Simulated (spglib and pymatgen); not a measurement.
Simulated powder pattern, Co Kα, λ = 1.79026 Å (kinematic, ideal powder, no thermal factors, no anomalous dispersion; the 14 strongest lines at most, above 1 %, up to 2θ = 90°):

```tsv
2θ (°)	I/Imax (%)
7.46	16
30.66	35
35.13	38
37.74	100
38.13	94
39.68	27
40.67	65
54.21	21
54.66	34
54.80	33
68.46	37
70.31	26
71.82	29
81.09	20
```

Problem. To which candidate does the pattern belong?
(A) Ba2YMoO6, Fm-3m (No. 225), a = b = c = 8.5125 Å, α = β = γ = 90.00°
(B) Ba2Y(CuO2)4, Cmmm (No. 65), a = 3.8996 Å, b = 27.5038 Å, c = 3.8899 Å, α = β = γ = 90.00°
(C) Ba2CuHgO4, P4/mmm (No. 123), a = b = 3.9337 Å, c = 9.8276 Å, α = β = γ = 90.00°
(D) BaYCuSe3, Cmcm (No. 63), a = 4.1916 Å, b = 14.1452 Å, c = 10.7007 Å, α = β = γ = 90.00°

Solution. B, Ba2Y(CuO2)4, Cmmm (No. 65), a = 3.8996 Å, b = 27.5038 Å, c = 3.8899 Å, α = β = γ = 90.00°

Other candidates: Ba2YMoO6, DFT-relaxed, Materials Project mp-1205669; Ba2CuHgO4, DFT-relaxed, Materials Project mp-6562; BaYCuSe3, DFT-relaxed, Materials Project mp-1101801.

Structure: Materials Project mp-6790, relaxed with DFT. By spglib and pymatgen, symprec 0.01 Å.
